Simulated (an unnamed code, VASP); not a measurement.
# AlO2: VASP beside the unnamed code, part 2 of 2

Aim: how closely do two programs agree when they are given the same cell, functional and k mesh? Of the first pair: The structure shown is the start of the unnamed-code relaxation below; VASP solves that cell, so the two are compared at the walk's first step.

VASP 6.6.1 and the unnamed code.

So far: The starting structure; the unnamed code: relaxation, PBE; VASP: single point, PBE, start cell, pair 1.

### 3. VASP: single point, PBE, start cell, pair 1 (continued)

Level of this step: PBE; plane waves and PAW (Al, O) (VASP).

Numbers of over 12 decimals in the logs are rounded to 6 here.

OUTCAR, selected parts (step 3):

```text
ion  position               nearest neighbor table
   1  0.000  0.000  0.327-   3 1.81   2 1.81   2 1.81   3 1.81   2 1.88   3 1.88
   2  0.664  0.336  0.294-   1 1.81   1 1.81   1 1.88
   3  0.336  0.664  0.360-   1 1.81   1 1.81   1 1.88

  LATTYP: Found a base centered orthorhombic cell.
 ALAT       =     2.6925306375
 B/A-ratio  =     1.8252616522
 C/A-ratio  =    10.1834250715

 Subroutine GETGRP returns: Found  4 space group operations
 (whereof  2 operations were pure point group operations)

The static configuration has the point symmetry C_1h.
 The point group associated with its full space group is C_2h.

 Found     36 irreducible k-points:

   k-points           NKPTS =     36   k-points in BZ     NKDIM =     36   number of bands    NBANDS=     13

   dimension x,y,z NGX =    24 NGY =   24 NGZ =  210
   dimension x,y,z NGXF=    48 NGYF=   48 NGZF=  420

   ENCUT  =  520.0 eV  38.22 Ry    6.18 a.u.   5.21  5.21 50.98*2*pi/ulx,y,z

   NELECT =      15.0000    total number of electrons

 k-points in reciprocal lattice and weights: Automatic mesh
   0.00000000  0.00000000  0.00000000       0.008
   0.09090909 -0.00000000  0.00000000       0.033
   0.18181818  0.00000000  0.00000000       0.033
   0.27272727  0.00000000  0.00000000       0.033
   0.36363636  0.00000000  0.00000000       0.033
   0.45454545  0.00000000  0.00000000       0.033
   0.09090909  0.09090909  0.00000000       0.017
   0.18181818  0.09090909  0.00000000       0.033
   0.27272727  0.09090909  0.00000000       0.033
[...]
0.45454545  0.45454545  0.00000000       0.017
  -0.45454545  0.45454545  0.00000000       0.017

 dipolmoment           0.000000      0.000000      0.000001 electrons x Angstroem

 average (electrostatic) potential at core
       1 -83.4538       2 -80.1894       3 -80.1894

 E-fermi :  -6.6595

 k-point     1 :       0.0000    0.0000    0.0000
  band No.  band energies     occupation
    ...
      4      -8.0828      2.00000
      5      -7.7543      2.00000
      6      -7.1684      1.99992
      7      -6.7541      1.73807
      8      -6.6436      0.84282
      9       1.0221      0.00000
     10       1.5358      0.00000
     11       1.8628      0.00000
     12       2.2706      0.00000
     13       2.4708      0.00000

 k-point     2 :       0.0909   -0.0000    0.0000
  band No.  band energies     occupation
    ...
      4      -8.5131      2.00000
      5      -8.0784      2.00000
      6      -7.1293      1.99983
      7      -6.8337      1.94054
      8      -6.6835      1.23639
      9       1.3189      0.00000
     10       1.7339      0.00000
     11       2.0914      0.00000
     12       2.4855      0.00000
     13       2.7328      0.00000

 k-point     3 :       0.1818    0.0000    0.0000
  band No.  band energies     occupation
    ...
      3     -10.0507      2.00000
      4      -9.5591      2.00000
      5      -8.3785      2.00000
      6      -7.9003      2.00000
      7      -6.9246      1.99009
      8      -6.4922      0.06814
      9       2.0748      0.00000
     10       2.3272      0.00000
     11       2.7686      0.00000
     12       3.1309      0.00000
    ...

  Total        4.9304025      6.3710308      1.4464440      1.1277885      0.5424639     -0.9901386
  in kB       43.5433654     56.2664244     12.7744216      9.9601823      4.7908262     -8.7445121
  external PRESSURE =      37.5280705 kB  Pullay stress =       0.0000000 kB

  energy-cutoff  :      520.00
  volume of cell :      181.41
      direct lattice vectors                 reciprocal lattice vectors
     2.801908000  0.000000000  0.000000000     0.356899656  0.227950917  0.000000000
    -1.508196000  2.361362000  0.000000000     0.000000000  0.423484413  0.000000000
     0.000000000  0.000000000 27.419184000     0.000000000  0.000000000  0.036470815

 POSITION                                       TOTAL-FORCE (eV/Angst)
 -----------------------------------------------------------------------------------
      0.00000      0.00000      8.96232        -0.000000      0.000000      0.000000
      1.35413      0.79319      8.05753         0.547393     -0.299899     -0.823824
     -0.06042      1.56817      9.86712        -0.547393      0.299899      0.823824
 -----------------------------------------------------------------------------------
    total drift:                                0.000005     -0.000003      0.000098

  FREE ENERGIE OF THE ION-ELECTRON SYSTEM (eV)
  ---------------------------------------------------
  free  energy   TOTEN  =       -19.2207744459 eV

  energy  without entropy=      -19.1923180604  energy(sigma->0) =      -19.20654625

 vacuum level on the upper side and lower side of the slab         1.827         1.827

 total charge
# of ion       s       p       d       tot
------------------------------------------
    1        0.339   0.471   0.000   0.811
    2        1.580   3.502   0.000   5.082
    3        1.580   3.502   0.000   5.082
--------------------------------------------------
tot          3.498   7.476   0.000  10.974

[... 3 further parts left out ...]
```

### 4. Comparison

Known differences besides the potentials themselves: the unnamed code cuts the interaction across the vacuum, VASP repeats the sheet with a dipole correction (LDIPOL); the cutoff is 420 eV in the unnamed code and 520 eV in VASP. Total energies have different zeros and are not compared.

Forces (eV/Å; atoms numbered as in POSCAR):

```tsv
atom	unnamed code x, y, z	VASP x, y, z
Al1	0.000, 0.000, 0.000	0.000, 0.000, 0.000
O2	0.540, -0.296, -0.809	0.547, -0.300, -0.824
O3	-0.540, 0.296, 0.809	-0.547, 0.300, 0.824
```

The forces differ by 7.9 meV/Å r.m.s., which is 1.6 % of the r.m.s. force of 0.487 eV/Å (both taken over all components). Where the cell holds vacuum, a pressure given here is an average over it and none of the material.

### 5. The unnamed code: relaxation, PBE

This run makes the geometry at which the two programs are then compared.

The structure compared here is the end of the unnamed-code relaxation.

This is the run of step 2 again, met here at its other cell.

### 6. VASP: single point, PBE, relaxed cell, pair 2

The same cell, functional, mesh and smearing now go to VASP, with its own data sets.

INCAR

```
SYSTEM = AlO2
PREC = Accurate
ENCUT = 520
EDIFF = 1E-06
NELM = 120
ISMEAR = -1
SIGMA = 0.05
LREAL = .FALSE.
ALGO = Normal
GGA = PE
NBANDS = 13
LORBIT = 11
LWAVE = .FALSE.
LCHARG = .FALSE.
ISIF = 2
LDIPOL = .TRUE.
IDIPOL = 3
DIPOL = 0.5 0.5 0.327
LVHAR = .TRUE.
LASPH = .TRUE.
GGA_COMPAT = .FALSE.
NELMDL = -8
```

POSCAR

```
AlO2
1.0
    2.9187551488      0.0647401929      0.0000000000
   -1.5165309566      2.4946857054      0.0000000000
    0.0000000000      0.0000000000     27.4191844023
Al O
1 2
Direct
    0.0000000000      0.0000000000      0.3268632027
    0.6667384625      0.3332615375      0.2943604190
    0.3332615375      0.6667384625      0.3593659864
```

KPOINTS

```
Automatic mesh
0
Gamma
11 11 1
0 0 0
```

The projector-augmented-wave data sets are Al and O (PBE family, release 64).

Started as:

```sh
$ mpirun -np 1 vasp_std
```

The program printed:

```text
[... set-up lines as in an earlier step ...]
 entering main loop
       N       E                     dE             d eps       ncg     rms          rms(c)
DAV:   1     0.141712649010E+03    0.14171E+03   -0.52804E+03  1000   0.790E+02
DAV:   2    -0.432194630647E+01   -0.14603E+03   -0.13146E+03  1622   0.187E+02
DAV:   3    -0.207716482433E+02   -0.16450E+02   -0.16262E+02  1261   0.862E+01
DAV:   4    -0.211147161189E+02   -0.34307E+00   -0.34143E+00  1186   0.145E+01
[...]
DAV:  23    -0.195549101606E+02   -0.37399E-05   -0.85170E-08   843   0.202E-03    0.356E-04
DAV:  24    -0.195549115084E+02   -0.13477E-05   -0.14037E-08   878   0.792E-04    0.100E-04
DAV:  25    -0.195549117097E+02   -0.20137E-06   -0.41366E-09   928   0.426E-04
   1 F= -.19554912E+02 E0= -.19540413E+02  d E =-.289978E-01
```

Parts of OUTCAR (step 6):

```text
  Total        0.0095892      0.0141461     -0.0365294      0.0035673     -0.0001085      0.0001980
  in kB        0.0759293      0.1120113     -0.2892462      0.0282466     -0.0008588      0.0015676
  external PRESSURE =      -0.0337686 kB  Pullay stress =       0.0000000 kB

 POSITION                                       TOTAL-FORCE (eV/Angst)
 -----------------------------------------------------------------------------------
      0.00000      0.00000      8.96232        -0.000000      0.000000      0.000000
      1.44064      0.87455      8.07112        -0.000092      0.000050     -0.003872
     -0.03842      1.68488      9.85352         0.000092     -0.000050      0.003872
 -----------------------------------------------------------------------------------
    total drift:                                0.000001     -0.000000     -0.000040

  FREE ENERGIE OF THE ION-ELECTRON SYSTEM (eV)
  ---------------------------------------------------
  free  energy   TOTEN  =       -19.5549117097 eV

  energy  without entropy=      -19.5259139319  energy(sigma->0) =      -19.54041282

[... 1 part as in an earlier step ...]

[... 2 further parts left out ...]
[key lines of the parts left out:]
E-fermi :  -6.6104
```

### 7. Differences

The largest component of a force difference here is 4 meV/Å. Where the cell holds vacuum, a pressure given here is an average over it and none of the material.

### 8. What came out

| Item | Value |
| --- | --- |
| r.m.s. force difference (single point, PBE, start cell, pair 1) | 1.6 % of the r.m.s. force |
| r.m.s. force difference (single point, PBE, relaxed cell, pair 2) | 1.8 meV/Å |

The r.m.s. force difference is 1.6 % of the r.m.s. force (single point, PBE, start cell, pair 1), within the 3 % picked in this series as the mark of a large difference. Such differences can come from data sets, numerical settings and the points named under the comparisons, not from the functional's error against experiment.

[Lines on the potential files, build, host, timing and source positions are cut from VASP's logs without a mark.]

[Logs are printed without paths, hosts, clocks, repeated set-up lines and the standing remarks that a program may print on its own settings, such as how far it seeks lower states.]

[Hosts, paths, dates, database ids (printed as entryN), source tags and the programs' standing remarks are cut or masked in the printed files.]

[VASP runs that did not converge can be left out without a line of their own.]
